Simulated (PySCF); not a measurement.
Gas-phase reaction: GeH₂Cl₂ + GeH₄ → 2 GeH₃Cl

Computed with PySCF and rigid-rotor harmonic-oscillator thermochemistry at 1 bar. † marks an energy on the PBE0/def2-TZVP geometry and frequencies; other levels use their own. MP2 and CCSD(T) freeze the core. All species are closed-shell singlets. Ge: all electrons, no relativistic terms. MP2 isn't extrapolated to the basis-set limit; its ΔH°(298 K) is 8.4 kJ in def2-SVP and 5.3 kJ in def2-TZVPP. CCSD(T) isn't extrapolated to the basis-set limit; its ΔH°(298 K) is 8.1 kJ in def2-SVP and 4.9 kJ in def2-TZVPP. The harmonic model lacks anharmonicity and excited electronic states, which grow with temperature; levels with a mode under 35 cm⁻¹ are left out.

```tsv
level	ΔE electronic, kJ	ΔH°(298 K), kJ	ΔS°(298 K), J/K	ΔG°(1400 K), kJ
CCSD(T)/def2-TZVPP†	4	5	10	-7
MP2/def2-SVP†	8	8	10	-4
PBE/def2-SVP	8	8	9	-3
r2SCAN/def2-TZVP†	5	6	10	-6
ωB97M-V/def2-TZVP†	4	5	10	-8
```
ΔH° is lowest at ωB97M-V/def2-TZVP† and highest at PBE/def2-SVP. No reference value is set beside these.
